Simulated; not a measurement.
Isomers of C2H7AlO, B3LYP-D3(BJ)/def2-TZVP minima from an xTB search, which can miss the lowest.
Isomer 1, SMILES [CH3][Al]([CH3])[OH] (charge 0, multiplicity 1):
```xyz
11

C     -1.7877    -0.1063    -0.2546
Al     0.0631     0.2801     0.2373
C      1.6036    -0.7155    -0.4355
O      0.3461     1.5402     1.2960
H     -1.8724    -0.9213    -0.9768
H     -2.3756    -0.3799     0.6269
H     -2.2710     0.7755    -0.6855
H      1.3188    -1.5566    -1.0714
H      2.2089    -1.1061     0.3877
H      2.2614    -0.0649    -1.0200
H      0.5049     2.2548     1.8959
```
Isomer 2, SMILES C[O][AlH][CH3] (charge 0, multiplicity 1):
```xyz
11

C     -2.1865     0.4730    -0.0794
O     -0.7809     0.4869    -0.1266
Al     0.4318    -0.5600     0.4242
C      2.2843    -0.0600     0.1036
H     -2.5790    -0.4197     0.4219
H     -2.5948     0.5021    -1.0938
H     -2.5514     1.3538     0.4570
H     -0.0253    -1.8794     1.1701
H      2.8270    -0.8591    -0.4097
H      2.8104     0.1156     1.0469
H      2.3645     0.8467    -0.4984
```

Cores are frozen in the correlated methods. MP2 and its Hartree–Fock in cc-pV(Q+d)Z are density fitted.

The values were computed with an electronic-structure code (Gaussian basis) for Hartree–Fock, density functionals and correlated methods. Values without a source in brackets are computed.

The energy of isomer 2 above isomer 1 is E(isomer 2) − E(isomer 1). Total energies (hartree):

```
level                    isomer 2      isomer 1
-------------------  ------------  ------------
HF/cc-pV(T+d)Z       -396.7066304  -396.7339520
MP2/cc-pV(T+d)Z      -397.3831475  -397.4182060
HF/cc-pV(Q+d)Z       -396.7210283  -396.7486534
MP2/cc-pV(Q+d)Z      -397.4441198  -397.4806959
CCSD(T)/cc-pV(T+d)Z  -397.4475591  -397.4798497
```

### Question
Work out the energy of isomer 2 above isomer 1 at the basis-set limit: extrapolate the MP2 correlation part as X⁻³, take Hartree–Fock from the larger set, and add the CCSD(T) − MP2 difference of cc-pV(T+d)Z.

### Answer

1. Differences (1 hartree = 627.509 kcal/mol): HF/cc-pV(T+d)Z 17.145; MP2/cc-pV(T+d)Z 22.000; HF/cc-pV(Q+d)Z 17.335; MP2/cc-pV(Q+d)Z 22.952; CCSD(T)/cc-pV(T+d)Z 20.263.
2. Correlation parts, MP2 less HF: 4.855 in cc-pV(T+d)Z (X = 3), 5.617 in cc-pV(Q+d)Z (X = 4).
3. Limit (4³·(5.617) − 3³·(4.855))/(4³ − 3³) = 6.173; with HF/cc-pV(Q+d)Z it gives 23.508.
4. CCSD(T) less MP2 in cc-pV(T+d)Z: -1.737.
Result: 21.77 kcal/mol, against 22.00 at MP2/cc-pV(T+d)Z. It is an estimate of this method's limit, not of the exact value.

The program is a quantum-chemistry and plane-wave code.
